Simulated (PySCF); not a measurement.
Constitutional and geometric isomers with formula C2H3NO. Isolated molecules, 0 K electronic values unless said otherwise. One relaxed conformer stands for each flexible species; it need not be the lowest. Strings in code marks are SMILES.

Method: PySCF 2.14.0 with B3LYP-D3(BJ)/def2-TZVP. All candidates: neutral, multiplicity 1. B3LYP has the VWN-RPA correlation part, as in Gaussian. Excitations are Tamm–Dancoff values on a coarser integration grid. The basis has no diffuse functions, so Rydberg states are missing or too high.

```json
{
 "HOMO–LUMO gap": "6.23 eV",
 "T1 excitation (TDA)": "4.95 eV",
 "HOMO": "-5.91 eV"
}
```

Task: Which member has these values?
A. `NC#CO`
B. `[H]/N=C1\CO1`
C. `N=C=CO`
D. `NC=C=O`

Result: A, `NC#CO`. The others give `NC=C=O`: 5.20 eV, 3.11 eV, -6.61 eV; `N=C=CO`: 4.83 eV, 2.82 eV, -5.99 eV; `[H]/N=C1\CO1`: 7.92 eV, 5.48 eV, -7.77 eV
